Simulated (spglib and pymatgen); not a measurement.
## YbGa$_{2}$ in P6₃/mmc

Space group P6₃/mmc (No. 194); a = 4.461 Å, b = 4.461 Å, c = 7.181 Å, α = 90.00°, β = 90.00°, γ = 120.00°

```
atom  site  symmetry       x       y       z
----  ----  --------  ------  ------  ------
Yb      2b      -6m2  0.0000  0.0000  0.2500
Ga      4f       3m.  0.6667  0.3333  0.0453
```

In the conventional cell, repeated periodically, the Ga atom at (0.6667, 0.3333, 0.0453) of the first cell is replaced by Sc; no atom relaxes.

Task: Which space group has the crystal after this change?

Result: Trigonal, point group 3m (order 6, from 24), Pearson symbol hP6. Geometry alone; nothing is said of energy. Sites in one of the equivalent settings:

Space group P3m1 (No. 156); a = b = 4.461 Å, c = 7.181 Å, α = β = 90.00°, γ = 120.00°

| atom | site | symmetry | x | y | z |
|---|---|---|---|---|---|
| Yb | 1a | 3m. | 0.0000 | 0.0000 | 0.7500 |
| Yb | 1a | 3m. | 0.0000 | 0.0000 | 0.2500 |
| Sc | 1c | 3m. | 0.6667 | 0.3333 | 0.0453 |
| Ga | 1b | 3m. | 0.3333 | 0.6667 | 0.9547 |
| Ga | 1b | 3m. | 0.3333 | 0.6667 | 0.5453 |
| Ga | 1c | 3m. | 0.6667 | 0.3333 | 0.4547 |

The structure is the DFT-relaxed one (GGA, GGA+U or r2SCAN) of Materials Project entry mp-2178. Worked out with spglib and pymatgen to 0.01 Å.
